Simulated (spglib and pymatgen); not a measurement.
**ErH₃O₃: a form to analyse**

```cif
data_H6Er2O6
_chemical_formula_sum 'Er2 H6 O6'
_space_group_name_H-M_alt 'P63/m'
_space_group_IT_number 176
_space_group_name_Hall '-P 6c'
_cell_length_a 6.32688
_cell_length_b 6.32688
_cell_length_c 3.48496
_cell_angle_alpha 90.000
_cell_angle_beta 90.000
_cell_angle_gamma 120.000
loop_
_atom_site_label
_atom_site_type_symbol
_atom_site_symmetry_multiplicity
_atom_site_Wyckoff_symbol
_atom_site_fract_x
_atom_site_fract_y
_atom_site_fract_z
_atom_site_occupancy
Er1 Er 2 c 0.33333 0.66667 0.25000 1
H1 H 6 h 0.28145 0.13796 0.25000 1
O1 O 6 h 0.39879 0.31239 0.25000 1
```

Question: List the strongest reflections for Cu Kα radiation (λ = 1.54184 Å).

Answer: Simulated powder pattern, Cu Kα, λ = 1.54184 Å (kinematic, ideal powder, no thermal factors, no anomalous dispersion; the 30 strongest lines at most, above 1 %, up to 2θ = 90°):

```tsv
2θ (°)	I/Imax (%)	hkl
16.18	100	(1 0 -1 0)
28.21	77	(1 1 -2 0)
30.40	99	(1 0 -1 1)
32.69	18	(2 0 -2 0)
38.43	3.5	(1 1 -2 1)
41.95	69	(2 0 -2 1)
43.71	14	(2 1 -3 0)+(1 2 -3 0)
49.93	26	(3 0 -3 0)
51.32	66	(2 1 -3 1)+(1 2 -3 1)
52.52	9.9	(0002)
55.32	8.5	(1 0 -1 2)
58.34	12	(2 2 -4 0)
60.68	20	(1 1 -2 2)
60.97	6.5	(3 1 -4 0)+(1 3 -4 0)
63.25	5.3	(2 0 -2 2)
67.21	22	(1 3 -4 1)+(3 1 -4 1)
68.50	3.0	(4 0 -4 0)
70.65	6.8	(2 1 -3 2)+(1 2 -3 2)
74.42	6.6	(4 0 -4 1)
75.39	15	(3 0 -3 2)
75.66	3.1	(2 3 -5 0)+(3 2 -5 0)
80.30	12	(4 1 -5 0)+(1 4 -5 0)
81.38	19	(2 3 -5 1)+(3 2 -5 1)
82.33	9.2	(2 2 -4 2)
84.62	5.2	(3 1 -4 2)+(1 3 -4 2)
85.44	6.1	(1 0 -1 3)
89.42	1.3	(5 0 -5 0)
```

Coordinates from mp-24645 of the Materials Project (computed, not measured). (spglib and pymatgen; tolerance 0.01 Å.)
